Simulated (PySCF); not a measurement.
Gas-phase reaction: SnO + SnI4 = 2 SnI2 + O

Method: PySCF energies plus ideal-gas RRHO corrections (1 bar). † marks an energy on the PBE0/def2-TZVP geometry and frequencies. MP2 and CCSD(T) freeze the core. Open shells (unrestricted): O (multiplicity 3); the rest are closed-shell singlets. Spin-orbit splitting is ignored; it lowers the true energy and changes the entropy of O. I, Sn: scalar-relativistic def2 core potential, no spin-orbit coupling. MP2 isn't extrapolated to the basis-set limit. CCSD(T) isn't extrapolated to the basis-set limit. Warning, large T1 diagnostic: SnO (CCSD(T)/def2-SVP†).

HF/def2-TZVP† gives ΔH°(298 K) = 22 kJ.

Task: What do r2SCAN/def2-TZVP†, MP2/def2-TZVPP†, CCSD(T)/def2-SVP† give?

Result: r2SCAN/def2-TZVP†: 306 kJ; MP2/def2-TZVPP†: 381 kJ; CCSD(T)/def2-SVP†: 274 kJ. For scale, ΔH°(298 K) is 22 kJ at this level, 309 kJ at ωB97M-V/def2-TZVP†, and runs from 22 to 435 kJ over the 17 levels computed.
